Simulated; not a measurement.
An unreduced description of a crystal follows.

```
CELL_PARAMETERS angstrom
     -1.98211     0.72927    -1.62028
     -2.34960    -2.11218    -2.44963
     -1.87834    -1.76181     1.50483
ATOMIC_POSITIONS crystal
  C  0.47047 0.38807 0.67272
  Ti 0.30380 0.05474 0.33939
```

Task: What is the symmetry of this crystal? Give space group, standard cell and sites.

Result: Hexagonal, point group -6m2, Pearson symbol hP2; the primitive cell holds 2 atoms. Sites, in one of the equivalent choices of origin:

Space group P-6m2 (No. 187); a = b = 2.9827 Å, c = 2.6619 Å, α = β = 90.00°, γ = 120.00°

| atom | site | symmetry | x | y | z |
|---|---|---|---|---|---|
| Ti | 1a | -6m2 | 0.0000 | 0.0000 | 0.0000 |
| C | 1f | -6m2 | 0.6667 | 0.3333 | 0.5000 |

Relaxed structure: LDA, not spin-polarised, no dispersion term. The cell is a decorated prototype, which may or may not be a known phase. Worked out with spglib and pymatgen to 0.01 Å.
